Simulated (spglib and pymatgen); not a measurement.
# Tm$_{6}$WO$_{12}$ structure problem

Space group R-3, hexagonal axes (No. 148); a = b = 9.604 Å, c = 9.149 Å, α = β = 90.00°, γ = 120.00°

```
atom  site  symmetry       x       y       z
----  ----  --------  ------  ------  ------
Tm     18f         1  0.2934  0.4130  0.0244
W       3a       -3.  0.0000  0.0000  0.0000
O      18f         1  0.1847  0.1496  0.1143
O      18f         1  0.0309  0.2215  0.3989
```

Problem. Which lines does a powder of this crystal give with Cu Kα radiation (λ = 1.54184 Å)?

Solution. Simulated powder pattern, Cu Kα, λ = 1.54184 Å (kinematic, ideal powder, no thermal factors, no anomalous dispersion; the 30 strongest lines at most, above 1 %, up to 2θ = 90°):

| 2θ (°) | I/Imax (%) | hkl |
|---|---|---|
| 22.18 | 5.5 | (0 1 -1 2) |
| 23.50 | 3.6 | (0 2 -2 1) |
| 29.29 | 30 | (0003) |
| 30.06 | 100 | (2 1 -3 1)+(3 -1 -2 1) |
| 34.62 | 48 | (3 -2 -1 2)+(1 2 -3 2) |
| 34.85 | 5.8 | (2 -1 -1 3)+(1 1 -2 3) |
| 40.32 | 2.6 | (1 3 -4 1)+(4 -3 -1 1) |
| 44.15 | 4.3 | (3 0 -3 3)+(0 3 -3 3) |
| 44.69 | 2.5 | (4 0 -4 1) |
| 45.25 | 3.3 | (0 2 -2 4) |
| 49.27 | 25 | (2 1 -3 4)+(3 -1 -2 4) |
| 50.27 | 27 | (1 4 -5 0)+(4 1 -5 0) |
| 51.11 | 2.1 | (0 1 -1 5) |
| 51.92 | 5.8 | (5 -3 -2 2)+(2 3 -5 2) |
| 56.67 | 3.1 | (1 3 -4 4)+(4 -3 -1 4) |
| 58.35 | 11 | (3 -2 -1 5)+(1 2 -3 5) |
| 59.24 | 23 | (1 4 -5 3)+(5 -1 -4 3) |
| 59.69 | 13 | (6 -4 -2 1)+(2 4 -6 1) |
| 60.14 | 2.6 | (4 0 -4 4) |
| 62.48 | 10 | (4 2 -6 2)+(6 -2 -4 2) |
| 63.05 | 2.4 | (5 1 -6 1)+(6 -1 -5 1) |
| 64.07 | 3.0 | (1 1 -2 6)+(2 -1 -1 6) |
| 71.43 | 3.6 | (5 -3 -2 5)+(2 3 -5 5) |
| 73.04 | 6.1 | (6 -4 -2 4)+(2 4 -6 4) |
| 78.34 | 2.6 | (7 -2 -5 3)+(7 -5 -2 3) |
| 79.41 | 2.9 | (2 1 -3 7)+(3 -1 -2 7) |
| 80.57 | 4.0 | (4 2 -6 5)+(6 -2 -4 5) |
| 81.72 | 8.9 | (3 5 -8 1)+(7 0 -7 1) |
| 82.65 | 5.5 | (1 4 -5 6)+(5 -1 -4 6) |
| 84.18 | 6.2 | (0 7 -7 2)+(8 -3 -5 2) |

Coordinates from mp-756123 of the Materials Project (computed, not measured). Worked out with spglib and pymatgen to 0.01 Å.
